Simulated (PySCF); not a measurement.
Gas-phase reaction: Al₂O₂ + H₂O₂ + 2 H₂O ⇌ 2 Al(OH)₃

Computed with PySCF (xtb for GFN2) and rigid-rotor harmonic-oscillator thermochemistry at 1 bar. † marks an energy on the PBE0/def2-TZVP geometry and frequencies; other levels use their own. CCSD(T) freezes the core. All species are closed-shell singlets. Al(OH)₃: computed as isolated molecules; such fragments, hydroxides, amides, oligomers or adducts are transient or little studied in the gas. CCSD(T) isn't extrapolated to the basis-set limit. Strong static correlation: Al₂O₂. Warning, large T1 diagnostic: Al₂O₂ (CCSD(T)/def2-SVP†). Warning, point group unlike the PBE0 one: H₂O₂ (GFN2-xTB).

```tsv
level	ΔH°(298 K), kJ
BLYP/def2-TZVP†	[?]
CCSD(T)/def2-SVP†	-943
GFN2-xTB	-1036
M06-2X/def2-TZVP†	[?]
PBE/def2-TZVP†	-896
r2SCAN/def2-TZVP†	-987
LDA/def2-TZVP†	[?]
ωB97X-V/def2-TZVP†	[?]
```

Task: Some entries are withheld; supply them.

Result: 
- BLYP/def2-TZVP†, ΔH°(298 K), kJ: -900
- M06-2X/def2-TZVP†, ΔH°(298 K), kJ: -1042
- LDA/def2-TZVP†, ΔH°(298 K), kJ: -942
- ωB97X-V/def2-TZVP†, ΔH°(298 K), kJ: -1046
